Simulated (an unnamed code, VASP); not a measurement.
# Tl2S3: VASP beside the unnamed code

One calculation is typed for both programs; each brings its own data sets and cutoff. How far apart do they land? The cell is invented: As first built, before any earlier steps moved the atoms: Tl for K in the K2S3 structure of space group Cmc2_1. It may not be a known or stable phase. The structure shown is the end of the unnamed-code relaxation below.

Method: plane waves, with VASP 6.6.1 beside it; single point at LDA, in the unnamed code.

## 1. Set-up

The structure is orthorhombic, space group Cmc2_1 (No. 36). The conventional cell has a = 6.738 Å, b = 10.127 Å, c = 6.957 Å, α = 90.00°, β = 90.00°, γ = 90.00°. Nearest to Tl lie 4 S at 3.02 to 3.24 Å. Nearest to Tl lie 5 S at 3.01 to 3.21 Å. S has 1 S at 2.09 Å and 4 Tl at 3.01 to 3.24 Å nearest. Nearest to S lie 2 S at 2.09 Å and 1 Tl at 3.16 Å. It derives from K2S3. As first built, before any earlier steps moved the atoms: Tl for K in the K2S3 structure of space group Cmc2_1. Farther neighbours and most contacts between anions are not listed.

## 2. The unnamed code: relaxation, LDA

The unnamed code runs on its default PAW (the set named soft_2) files.

This run makes the geometry at which the two programs are then compared.

File input.yaml:

```yaml
crystal:
  lattice:
    - [3.2368992027, -4.4872599453, 0.0]
    - [3.2368992027, 4.4872599453, 0.0]
    - [0.0, 0.0, 6.5932625668]
  atoms:
    - { symbol: Tl, position: [0.41909838, 0.58090162, 0.65698545] }
    - { symbol: Tl, position: [0.58090162, 0.41909838, 0.15698545] }
    - { symbol: Tl, position: [0.89420491, 0.10579509, 0.38741179] }
    - { symbol: Tl, position: [0.10579509, 0.89420491, 0.88741179] }
    - { symbol: S, position: [0.38687688, 0.07227146, 0.50130253] }
    - { symbol: S, position: [0.61312312, 0.92772854, 0.00130253] }
    - { symbol: S, position: [0.92772854, 0.61312312, 0.50130253] }
    - { symbol: S, position: [0.07227146, 0.38687688, 0.00130253] }
    - { symbol: S, position: [0.7992029, 0.2007971, 0.84369771] }
    - { symbol: S, position: [0.2007971, 0.7992029, 0.34369771] }
kpoints:
  mp_grid: { grid: [4, 4, 4] }
scf:
  occupations: { method: gaussian, width: 0.03 }
hamiltonian:
  xc: lda
output:
  forces: true
  stress: true
relax:
  f_tol: 0.02
  max_steps: 60
  cell: {}
```

Launch:

```bash
$ dft run input.yaml --threads 2 --pin off --max-ram 4096MiB --backend cpu --events-out ev --progress --plain --runs-dir out
```

Numbers of over 12 decimals in the logs are rounded to 6 here.

Output:

```text
Engine: dft, aarch64-unknown-linux-gnu
Pseudopotentials: kind: paw
Pseudopotential: Tl, paw, valence charge 13, recommended cutoff 420 eV (normal), Tl.paw
Pseudopotential: S, paw, valence charge 6, recommended cutoff 420 eV (normal), S.paw
Functional definition: SPW92
  exchange = slater_x
  correlation = pw_c
Crystal: 10 atoms, lattice volume = 191.532 Å³
Basis set: ecut = 420 eV, 3763 PW (Γ)
Bands: 54, of which v1, the nominal top of the filled ones, is band 44 counted from 1 (43 counted from 0)
Symmetry: 4 space group operations
Space group: Cmc21 (ITA 36), of the structure as read, at distance tolerance 5.8e-5 Å
k-points: 21 of 64 (time reversal used)
Non-local potential: Tl, projectors of the file, l = 0: 2, l = 1: 2, l = 2: 2, l = 3: 1
Non-local potential: S, projectors of the file, l = 0: 2, l = 1: 2, l = 2: 2
PAW form: soft (Blöchl's): semilocal exchange-correlation on the pseudo side does not see the compensation charge
PAW frozen core: Tl, regenerated for the run's functional, and the local potential with it (the file was generated under x = pbe(κ = 0.804, μ = 0.219515), c = pbe(β = 0.066725))
PAW frozen core: S, regenerated for the run's functional, and the local potential with it (the file was generated under x = pbe(κ = 0.804, μ = 0.219515), c = pbe(β = 0.066725))
PAW one-centre angular grid: Tl, 590 points (default); XC on 64 Gauss nodes
PAW one-centre angular grid: S, 110 points (default); XC on 64 Gauss nodes
Initial density: superposition of atomic densities (neutral atoms: chi_scale 0, normalization atom), corrected by the library's trained network
Initial wavefunctions: pseudopotential atomic-orbital guess
Functional: x = slater, c = lda
SCF iter   1: F=—  HF=-49801.072336 eV  |F-HF|=—  |Δ(HF+E_count)|=         —  Δρ=6.28e-3  dr2=4.93e-2  ethr=1.77e-3  ⟨swp⟩=6.9  Hψ=5137  notcnv=0  defer=6
preconditioner: auto → Kerker (q_TF=auto, 2.397 Å⁻¹)  [metal: Δε(μ)=0.000 eV  Ē_g=11.804 eV  σ=0.030 eV  W_gap=0.00  n_scr=48 (ndim 8)  ℏωp=25.2 eV  f_vac=0.000  D(μ)=1.18/eV (n_scr^D=2)]
SCF iter   2: F=—  HF=-49801.059013 eV  |F-HF|=—  |Δ(HF+E_count)|=   1.33e-2  Δρ=3.41e-3  dr2=1.48e-2  ethr=5.61e-5  ⟨swp⟩=2.9  Hψ=2248  notcnv=0  defer=50
preconditioner: auto → Resta (q_TF=auto, 2.397 Å⁻¹)  ε∞=5.5  [insulator: Δε(μ)=0.285 eV  Ē_g=11.825 eV  σ=0.030 eV  W_gap=0.50  n_scr=48 (ndim 8)  ℏωp=25.2 eV  f_vac=0.000  D(μ)=1.18/eV (n_scr^D=2)  ε∞_Penn≈5.5]
SCF iter   3: F=—  HF=-49801.054230 eV  |F-HF|=—  |Δ(HF+E_count)|=   4.78e-3  Δρ=5.44e-4  dr2=8.24e-4  ethr=1.69e-5  ⟨swp⟩=2.8  Hψ=2035  notcnv=0  defer=50
SCF iter   4: F=—  HF=-49801.054048 eV  |F-HF|=—  |Δ(HF+E_count)|=   1.82e-4  Δρ=1.71e-4  dr2=5.42e-5  ethr=9.36e-7  ⟨swp⟩=2.0  Hψ=1454  notcnv=0  defer=50
SCF iter   5: F=—  HF=-49801.054083 eV  |F-HF|=—  |Δ(HF+E_count)|=   3.47e-5  Δρ=4.09e-5  dr2=3.30e-6  ethr=6.16e-8  ⟨swp⟩=2.0  Hψ=1989  notcnv=0  defer=50
SCF iter   6: F=—  HF=-49801.054083 eV  |F-HF|=—  |Δ(HF+E_count)|=   2.25e-7  Δρ=1.04e-5  dr2=3.26e-7  ethr=3.75e-9  ⟨swp⟩=2.0  Hψ=1960  notcnv=0  defer=50
SCF iter   7: F=-49801.054083 eV  HF=-49801.054083 eV  |F-HF|=6.18e-9  |Δ(HF+E_count)|=   5.62e-8  Δρ=2.36e-6  dr2=1.39e-8  ethr=1.14e-10  ⟨swp⟩=4.9  Hψ=4038  notcnv=0
SCF 1 converged in 7 iterations: F = -49801.054083 eV  dr2 = 1.39e-8
  greatest PAW one-centre occupation: 0.966 electrons in one spin orbital (limit 2), on the Tl atom at site 2 (counted from 0), in its partial waves of l = 2
relax step   1: F+E_penalty+E_count = -49801.05408264 eV  Δ(F+E_penalty+E_count) = +0.000e0 eV  max|allowed force component| = 6.254e0 eV/Å  Δτ_max = 0.0000 Å  P = +24.598 GPa  Ω = 191.532 Å³  (7 SCF iters, dr2 threshold 1.00e-7 eV, accepted)
[...]
relax step  10: F+E_penalty+E_count = -49805.09874827 eV  Δ(F+E_penalty+E_count) = -1.670e-2 eV  max|allowed force component| = 3.466e-3 eV/Å  Δτ_max = 0.0000 Å  P = +0.072 GPa  Ω = 236.764 Å³  stress off target by 1.53e-1 GPa  SCF on the basis re-selected at this cell (its energy is not comparable with the rows above)  (6 SCF iters)
[...]
relax step  11: F+E_penalty+E_count = -49805.09902556 eV  Δ(F+E_penalty+E_count) = -2.773e-4 eV  max|allowed force component| = 8.216e-3 eV/Å  Δτ_max = 0.0034 Å  P = -0.018 GPa  Ω = 237.400 Å³  energy of the carried Pulay correction = -9.473e-5 eV  (5 SCF iters, dr2 threshold 5.88e-8 eV, accepted)
[...]
relax step  12: F+E_penalty+E_count = -49805.09921094 eV  Δ(F+E_penalty+E_count) = -1.854e-4 eV  max|allowed force component| = 7.829e-3 eV/Å  Δτ_max = 0.0044 Å  P = -0.004 GPa  Ω = 237.364 Å³  energy of the carried Pulay correction = -8.777e-5 eV  (7 SCF iters, accepted)
[...]
relax step  13: F+E_penalty+E_count = -49805.09929473 eV  Δ(F+E_penalty+E_count) = -8.380e-5 eV  max|allowed force component| = 7.828e-3 eV/Å  Δτ_max = 0.0000 Å  P = -0.004 GPa  Ω = 237.364 Å³  stress off target by 1.35e-2 GPa  SCF on the basis re-selected at this cell (its energy is not comparable with the rows above)  (4 SCF iters)
basis re-selected at this cell: Δ(F+E_penalty+E_count) = -8.380e-5 eV, ΔP = -0.000 GPa vs the last step (what re-selecting the basis moved, of the pressure what is left beyond the Pulay correction that the steps carried, after the strain that the cell walked since its last selection, with what the two solves' SCF thresholds leave and, on support functions, any second-order correction that the steps lacked; it is no m [...]
SCF converged after 4 iterations
Free energy (F): -49805.099295 eV
Harris-Foulkes:  -49805.099295 eV  (|F-HF|=2.18e-11)
Internal energy: -49805.099295 eV  (E = F + TS)
E sigma→0 (E₀):  -49805.099295 eV
Fermi energy:    7.864125 eV
--- Per-component energies (eV) ---
  E_band       = -45.690771
  E_kinetic    = 1971.677486
  E_local      = -4484.730547  (includes V_loc(G=0)·N_el)
  E_nonlocal   = 1466.985960
  E_hartree    = 1611.236533
  E_xc         = -1494.231023
  E_vxc        = -1099.266543  (∫ρ·V_xc dr)
  E_paw        = -42878.741525  (= ΣΔE_a)
  E_vpaw       = -1122.830271  (= ΣTr[D̂ρ^β])
  E_aug_tail   = 0.000137  (compensation charges beyond the density's cutoff)
  E_ewald      = -5997.649258
  E_core_change = 0.352942  (= ΣΔE_core)
  E_smearing   = -0.000000  (= −TS)
  E_closure    = 0.000000  (closes the sum)
  Σ components = -49805.099295   (vs F -49805.099295, Δ=0.00e0)
--- Forces (eV/Å), atoms counted from 1 ---
  atom   1  Tl     0.00000000     0.00240599    -0.00186813
  atom   2  Tl     0.00000000    -0.00240599    -0.00186813
  atom   3  Tl     0.00000000     0.00068041     0.00006130
  atom   4  Tl     0.00000000    -0.00068041     0.00006130
  atom   5  S      0.00062709    -0.00192879     0.00482377
  atom   6  S     -0.00062709     0.00192879     0.00482377
  atom   7  S     -0.00062709    -0.00192879     0.00482377
  atom   8  S      0.00062709     0.00192879     0.00482377
  atom   9  S      0.00000000    -0.00196595    -0.00782520
  atom  10  S      0.00000000     0.00196595    -0.00782520
  max |Σ_I F_I| component: 3.10e-5 eV/Å
--- Stress (GPa, compression-positive) ---
        0.003734       0.000000       0.000000
        0.000000      -0.001896       0.000000
        0.000000       0.000000      -0.013506
  P = ⅓ Tr σ = -0.0039 GPa (-0.039 kbar)
--- Relaxed structure (11 steps of the walk, 10 accepted, 2 SCFs on fresh bases) ---
  F+E_penalty+E_count = -49805.09929473 eV   max|allowed force component| = 7.828e-3 eV/Å   (the final SCF, on the basis selected at the relaxed cell)
  cell:  # Å, volume = 237.3644 Å³
    - [3.368860, -5.063588, 0.0]
    - [3.368860, 5.063588, 0.0]
    - [0.0, 0.0, 6.957357]
  atoms:
    - { symbol: Tl, position: [0.429146, 0.570854, 0.689100] }
    - { symbol: Tl, position: [0.570854, 0.429146, 0.189100] }
    - { symbol: Tl, position: [0.909928, 0.090072, 0.375312] }
    - { symbol: Tl, position: [0.090072, 0.909928, 0.875312] }
    - { symbol: S, position: [0.425651, 0.057249, 0.502323] }
    - { symbol: S, position: [0.574349, 0.942751, 0.00232315] }
    - { symbol: S, position: [0.942751, 0.574349, 0.502323] }
    - { symbol: S, position: [0.057249, 0.425651, 0.00232315] }
    - { symbol: S, position: [0.780084, 0.219916, 0.821642] }
    - { symbol: S, position: [0.219916, 0.780084, 0.321642] }
```

Elapsed: 97 s, on 2 threads of Arm Neoverse V2, shared host; peak memory 0.53 GiB.

The column dr2 measures how far the density is from self-consistency, as an energy; F and HF (Harris–Foulkes) agree once it is small.

## 3. VASP: single point, LDA

The same cell, functional (in two slightly different forms), mesh and smearing now go to VASP, with its own data sets and cutoff.

Lines of VASP's logs that name or quote its potential files are left out.

File INCAR:

```
SYSTEM = Tl2S3
PREC = Accurate
ENCUT = 400
EDIFF = 1E-06
NELM = 100
ISMEAR = 0
SIGMA = 0.03
LREAL = .FALSE.
ALGO = Normal
GGA = CA
NBANDS = 54
LORBIT = 11
LWAVE = .FALSE.
LCHARG = .FALSE.
KPAR = 4
ISIF = 2
```

File POSCAR:

```
Tl2S3
1.0
    3.3688595308     -5.0635878871      0.0000000000
    3.3688595308      5.0635878871      0.0000000000
    0.0000000000      0.0000000000      6.9573572579
Tl S
4 6
Direct
    0.4291457612      0.5708542388      0.6890996847
    0.5708542388      0.4291457612      0.1890996847
    0.9099277067      0.0900722933      0.3753118073
    0.0900722933      0.9099277067      0.8753118073
    0.4256510293      0.0572494827      0.5023231478
    0.5743489707      0.9427505173      0.0023231478
    0.9427505173      0.5743489707      0.5023231478
    0.0572494827      0.4256510293      0.0023231478
    0.7800836722      0.2199163278      0.8216422225
    0.2199163278      0.7800836722      0.3216422225
```

File KPOINTS:

```
Automatic mesh
0
Gamma
4 4 4
0 0 0
```

The projector-augmented-wave data sets are Tl_d and S (LDA family, release 64).

Launch:

```bash
$ mpirun -np 4 vasp_std
```

Output:

```text
[banner, memory and clock lines left out]
running    4 mpi-ranks, on    1 nodes
 distrk:  each k-point on    1 cores,    4 groups
 distr:  one band on    1 cores,    1 groups

 POSCAR found type information on POSCAR TlS
 POSCAR found :  2 types and      10 ions
 LDA part: xc-table for (Slater(with rela. corr.)+CA(PZ))
 , standard interpolation
 POSCAR, INCAR and KPOINTS ok, starting setup
 FFT: planning ... GRIDC
 FFT: planning ... GRID_SOFT
 FFT: planning ... GRID
 WAVECAR not read
 entering main loop
       N       E                     dE             d eps       ncg     rms          rms(c)
DAV:   1     0.449648880253E+03    0.44965E+03   -0.37843E+04  2268   0.121E+03
DAV:   2    -0.122211630214E+02   -0.46187E+03   -0.44768E+03  2608   0.277E+02
DAV:   3    -0.418911517980E+02   -0.29670E+02   -0.29340E+02  2666   0.601E+01
DAV:   4    -0.424649041523E+02   -0.57375E+00   -0.57150E+00  2684   0.905E+00
DAV:   5    -0.424753316715E+02   -0.10428E-01   -0.10424E-01  2614   0.122E+00    0.223E+01
DAV:   6    -0.415358854377E+02    0.93945E+00   -0.16367E+00  2700   0.529E+00    0.137E+01
DAV:   7    -0.414561251461E+02    0.79760E-01   -0.11189E+00  2706   0.389E+00    0.230E+00
DAV:   8    -0.414277034288E+02    0.28422E-01   -0.20298E-01  2538   0.190E+00    0.538E-01
DAV:   9    -0.414277955937E+02   -0.92165E-04   -0.20241E-02  2640   0.533E-01    0.200E-01
DAV:  10    -0.414278561648E+02   -0.60571E-04   -0.27169E-03  2494   0.165E-01    0.933E-02
DAV:  11    -0.414278160222E+02    0.40143E-04   -0.16857E-04  2672   0.518E-02    0.629E-02
DAV:  12    -0.414278106910E+02    0.53312E-05   -0.89949E-05  2470   0.326E-02    0.213E-02
DAV:  13    -0.414278116681E+02   -0.97710E-06   -0.10863E-05  2316   0.118E-02    0.123E-02
DAV:  14    -0.414278117804E+02   -0.11227E-06   -0.72691E-07  1392   0.368E-03
   1 F= -.41427812E+02 E0= -.41427812E+02  d E =-.623662E-15
```

(Continued in part 2 of 2.)

[Lines on the potential files, build, host, timing and source positions are cut from VASP's logs without a mark.]

[Logs are printed without paths, hosts, clocks, repeated set-up lines and the standing remarks that a program may print on its own settings, such as how far it seeks lower states.]

[Hosts, paths, dates, database ids (printed as entryN), source tags and the programs' standing remarks are cut or masked in the printed files.]
